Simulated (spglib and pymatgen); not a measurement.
An unreduced description of a crystal follows.

```cif
data_Ag2N2O6
_chemical_formula_sum 'Ag2 N2 O6'
_space_group_name_H-M_alt 'P 1'
_space_group_IT_number 1
_cell_length_a 6.20173
_cell_length_b 6.20173
_cell_length_c 6.20173
_cell_angle_alpha 49.089
_cell_angle_beta 130.911
_cell_angle_gamma 130.911
loop_
_space_group_symop_operation_xyz
  'x, y, z'
loop_
_atom_site_label
_atom_site_type_symbol
_atom_site_fract_x
_atom_site_fract_y
_atom_site_fract_z
_atom_site_occupancy
Ag1 Ag 0.58282 0.78559 0.32617 1
Ag2 Ag 0.08282 0.28559 0.82617 1
N1 N 0.35635 0.01206 0.55264 1
N2 N 0.85635 0.51206 0.05264 1
O1 O 0.58760 0.45314 0.84104 1
O2 O 0.06795 0.78081 0.99372 1
O3 O 0.08760 0.80046 0.49372 1
O4 O 0.56795 0.95314 0.82139 1
O5 O 0.91527 0.30046 0.32139 1
O6 O 0.41527 0.28081 0.34104 1
```

Question: Determine the space group and list the independent atoms.

Answer: Trigonal, point group 3m, Pearson symbol hR10; the primitive cell holds 10 atoms. Sites, in one of the equivalent choices of origin:

Space group R3c, hexagonal axes (No. 161); a = b = 5.152 Å, c = 16.325 Å, α = β = 90.00°, γ = 120.00°

```csv
atom,site,symmetry,x,y,z
Ag,6a,3.,0.0000,0.0000,0.4966
N,6a,3.,0.0000,0.0000,0.2230
O,18b,1,0.4557,0.0640,0.0558
```

Structure: Materials Project mp-552185, relaxed with DFT. By spglib and pymatgen, symprec 0.01 Å.
